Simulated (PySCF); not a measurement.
cyanogen (C2N2), singlet, geometry from GFN2-xTB. Base run: BLYP/pcseg-1 run with PySCF.

Here is a job for PySCF.
```python
from pyscf import gto, scf, dft

mol = gto.M(
    atom='''
N    -0.000000   -0.000000   -1.835109
C    -0.000000   -0.000000   -0.689099
C     0.000000    0.000000    0.689099
N     0.000000    0.000000    1.835109
''',
    basis='pcseg-1',
    charge=0,
    spin=0,
    verbose=4,
)

mf = dft.RKS(mol)
mf.xc = 'blyp'
mf.kernel()
```

Variants of this job, named by their change:

```tsv
change	ΔE vs base (mEh)	fitting functions
base	0.000	-
auxbasis = def2-universal-jkfit	-0.056	304
auxbasis = def2-universal-jfit	-0.132	196
auxbasis = even-tempered beta=3.0	[?]	[?]
auxbasis = even-tempered beta=1.6	-0.002	712
auxbasis = def2-tzvp-ri	-0.154	304
auxbasis = default (with mf = mf.density_fit())	-0.028	484
auxbasis = even-tempered beta=2.0	-0.028	484
auxbasis = def2-svp-ri	[?]	[?]
auxbasis = autoaux	-0.017	444
```

Problem. What belongs in the gaps?

Solution. 
- auxbasis = even-tempered beta=3.0, ΔE vs base (mEh): -0.369
- auxbasis = even-tempered beta=3.0, fitting functions: 340
- auxbasis = def2-svp-ri, ΔE vs base (mEh): -9.457
- auxbasis = def2-svp-ri, fitting functions: 192

A fitting set is made for a task (jfit for Coulomb, jkfit for Coulomb and exchange, ri for correlation) and for a family of orbital bases.
